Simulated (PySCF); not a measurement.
Gas-phase reaction: Si(CH3)4 + 3 H2CSiH2 → CH3SiH3 + 3 vinylsilane

Energies from PySCF, thermal terms from the rigid-rotor harmonic-oscillator model, ideal gas at 1 bar. † marks an energy on the PBE0/def2-TZVP geometry and frequencies; other levels use their own. CCSD(T) freezes the core. 6-31G* has spherical d functions here. All species are closed-shell singlets. B3LYP is the form with VWN-RPA correlation. H2CSiH2: computed as isolated molecules; such fragments, hydroxides, amides, oligomers or adducts are transient or little studied in the gas. CCSD(T) isn't extrapolated to the basis-set limit. The harmonic model lacks anharmonicity and excited electronic states, which grow with temperature; levels with a mode under 35 cm⁻¹ are left out. Internal rotation in Si(CH3)4, CH3SiH3, vinylsilane is treated as a harmonic vibration of one conformer, which makes the entropy rough.

ΔH° and ΔS° at 298 K: B3LYP/6-31G* -145 kJ, 19 J/K; B3LYP/def2-TZVP† -134 kJ, 23 J/K; BLYP/def2-TZVP† -123 kJ, 23 J/K; CCSD(T)/def2-SVP† -145 kJ, 23 J/K.

With the heat capacities included, give log10 K (1 bar) at 600, 1200, 1800, 2000, 2500 K from B3LYP/6-31G*, B3LYP/def2-TZVP†, BLYP/def2-TZVP†, CCSD(T)/def2-SVP†.


```csv
T (K),B3LYP/6-31G*,B3LYP/def2-TZVP†,BLYP/def2-TZVP†,CCSD(T)/def2-SVP†
600,13.4,12.6,11.7,13.6
1200,6.9,6.6,6.2,7.1
1800,4.9,4.7,4.4,5.0
2000,4.4,4.3,4.0,4.6
2500,3.7,3.7,3.4,3.9
```
